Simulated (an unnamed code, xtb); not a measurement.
One start, two levels: [Br3Si]+ (intended: bonds Br1–Si2, Si2–Br3, Si2–Br4), all coordinates scaled by 1.25.

```xyz
4

Br     0.7484     1.7231    -1.9195
Si     0.0008     0.0009    -0.0012
Br     1.7382    -1.8301     0.9162
Br    -2.4872     0.1060     1.0044
```
Charge +1, spin multiplicity 1.

With GFN2-xTB (xtb) the first stationary point (minimum) lies 65.5 kcal/mol below the start; the intended bonds are there; point group D3h.

Question: What does B3LYP (VWN5)/def2-TZVP, restricted in the unnamed code give from the same start?

Answer: The same connectivity: the first stationary point (minimum) lies 97.0 kcal/mol below the start; the intended bonds are there; point group D3h.
Bonds (Å): Br1–Si2 2.129, Si2–Br3 2.129, Si2–Br4 2.129; angles (°): Br1–Si2–Br3 120.0, Br1–Si2–Br4 120.0, Br3–Si2–Br4 120.0.  Bonds are judged by distance (1.2 times the sum of covalent radii, 1.32 for bridging hydrogen, 1.5 where pieces are held stiffly; atoms across a flat four-ring of two O, N, S or halogen bridges, and doubly bridged s-block atoms, are not joined).
